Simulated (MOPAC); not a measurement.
A run for MOPAC: PM3 on H4Si2 (SMILES [SiH2]=[SiH2]), a point of a bond scan (R = 3.238 Å).

```
PM3 1SCF PRECISE CHARGE=0 THREADS=1
H4Si2

Si    -1.06324955 1    -0.03368643 1     0.18321606 1
Si     2.12649910 1     0.06737286 1    -0.36643212 1
H     -1.87855913 1     1.17243647 1    -0.07377181 1
H     -1.80226870 1    -1.28606454 1    -0.08306329 1
H      2.94180868 1    -1.13875004 1    -0.10944425 1
H      2.86551825 1     1.31975097 1    -0.10015277 1
```

Output:

```
*******************************************************************************
 **                                                                           **
 **                              MOPAC v23.2.5                                **
 **                                                                           **
 *******************************************************************************
 ** MOPAC's Digital Object Identifier: https://doi.org/10.5281/zenodo.6511958 **
 **                                                                           **
 ** Please cite the open-source release paper for use of this MOPAC version:  **
 ** J. E. Moussa and J. J. P. Stewart (2026)                                  **
 ** MOPAC: An open-source semiempirical molecular orbital program             **
 ** J. Open Source Softw., 11(119), 8025, https://doi.org/10.21105/joss.08025 **
 *******************************************************************************

                              PM3 CALCULATION RESULTS

 *******************************************************************************
 *  PM3        - The PM3 Hamiltonian to be used
 *
 *
 *
 *                 CHARGE ON SYSTEM = 0
 *
 *
 *
 *  PRECISE    - TIGHTER CRITERIA TO BE USED
 *  1SCF       - DO 1 SCF AND THEN STOP
 *  THREADS=1  - MULTI-THREADING NOT USED
 *  T=         - A TIME OF 172800.0 SECONDS REQUESTED
 *  DUMP=N     - RESTART FILE WRITTEN EVERY 7200.0 SECONDS REQUESTED
 *******************************************************************************
PM3 1SCF PRECISE CHARGE=0 THREADS=1
 H4Si2

   ATOM   CHEMICAL          X               Y               Z
  NUMBER   SYMBOL      (ANGSTROMS)     (ANGSTROMS)     (ANGSTROMS)

     1      Si         -1.06324955  *  -0.03368643  *   0.18321606  *
     2      Si          2.12649910  *   0.06737286  *  -0.36643212  *
     3       H         -1.87855913  *   1.17243647  *  -0.07377181  *
     4       H         -1.80226870  *  -1.28606454  *  -0.08306329  *
     5       H          2.94180868  *  -1.13875004  *  -0.10944425  *
     6       H          2.86551825  *   1.31975097  *  -0.10015277  *



          CARTESIAN COORDINATES

    NO.       ATOM           X           Y           Z

     1        Si         -1.0632     -0.0337      0.1832
     2        Si          2.1265      0.0674     -0.3664
     3         H         -1.8786      1.1724     -0.0738
     4         H         -1.8023     -1.2861     -0.0831
     5         H          2.9418     -1.1388     -0.1094
     6         H          2.8655      1.3198     -0.1002

  H: (PM3): J. J. P. STEWART, J. COMP. CHEM. 10, 209 (1989).
 Si: (PM3): J. J. P. STEWART, J. COMP. CHEM. 10, 209 (1989).

           Empirical Formula: H4 Si2  =     6 atoms



      MOLECULAR POINT GROUP   :   C2h


      RHF CALCULATION, NO. OF DOUBLY OCCUPIED LEVELS = 6


 -------------------------------------------------------------------------------
 PM3 1SCF PRECISE CHARGE=0 THREADS=1
 H4Si2



     1SCF WAS SPECIFIED, SO BFGS WAS NOT USED
     SCF FIELD WAS ACHIEVED


                              PM3 CALCULATION
                                                       MOPAC v23.2.5 Linux




          FINAL HEAT OF FORMATION =        131.94143 KCAL/MOL =     552.04295 KJ/MOL


          COSMO AREA              =        128.15 SQUARE ANGSTROMS
          COSMO VOLUME            =        120.32 CUBIC ANGSTROMS

          IONIZATION POTENTIAL    =          6.828681 EV
          HOMO LUMO ENERGIES (EV) =         -6.829 -2.278
          NO. OF FILLED LEVELS    =          6
          MOLECULAR WEIGHT        =         60.2026         POINT GROUP:  C2h

          MOLECULAR DIMENSIONS (Angstroms)

            Atom       Atom       Distance
            H     6    H     4     5.34591
            H     5    H     3     4.36775
           Si     1   Si     2     0.53191


          SCF CALCULATIONS        =          1





   ATOM   CHEMICAL          X               Y               Z
  NUMBER   SYMBOL      (ANGSTROMS)     (ANGSTROMS)     (ANGSTROMS)

     1      Si         -1.06324955  *  -0.03368643  *   0.18321606  *
     2      Si          2.12649910  *   0.06737286  *  -0.36643212  *
     3       H         -1.87855913  *   1.17243647  *  -0.07377181  *
     4       H         -1.80226870  *  -1.28606454  *  -0.08306329  *
     5       H          2.94180868  *  -1.13875004  *  -0.10944425  *
     6       H          2.86551825  *   1.31975097  *  -0.10015277  *

                             CARTESIAN COORDINATES

   1   Si       -1.063249550    -0.033686430     0.183216060
   2   Si        2.126499100     0.067372860    -0.366432120
   3    H       -1.878559130     1.172436470    -0.073771810
   4    H       -1.802268700    -1.286064540    -0.083063290
   5    H        2.941808680    -1.138750040    -0.109444250
   6    H        2.865518250     1.319750970    -0.100152770


           Empirical Formula: H4 Si2  =     6 atoms



      MOLECULAR POINT GROUP   :   C2h


                  EIGENVALUES
 -14.67455 -14.62864 -11.76256 -11.28372  -8.65283  -6.82868  -2.27793  -1.71026
   1.43370   2.03057   2.46617   2.74483


              NET ATOMIC CHARGES AND DIPOLE CONTRIBUTIONS

  ATOM NO.   TYPE          CHARGE      No. of ELECS.   s-Pop       p-Pop
    1         Si           0.354169        3.6458     1.52948     2.11635
    2         Si           0.354169        3.6458     1.52948     2.11635
    3          H          -0.177084        1.1771     1.17708
    4          H          -0.177084        1.1771     1.17708
    5          H          -0.177084        1.1771     1.17708
    6          H          -0.177084        1.1771     1.17708
 DIPOLE           X         Y         Z       TOTAL
 POINT-CHG.     0.000     0.000    -0.000     0.000
 HYBRID        -0.000    -0.000    -0.000     0.000
 SUM            0.000     0.000    -0.000     0.000


          ATOMIC ORBITAL ELECTRON POPULATIONS

     Atom    s        px        py        pz
    1 Si   1.52948   0.85795   0.81447   0.44393
    2 Si   1.52948   0.85795   0.81447   0.44393
    3  H   1.17708
    4  H   1.17708
    5  H   1.17708
    6  H   1.17708

 **********************
 *                    *
 * JOB ENDED NORMALLY *
 *                    *
 **********************




 == MOPAC DONE ==
```

The run finished.

Cost: roughly 0.020 core-seconds.
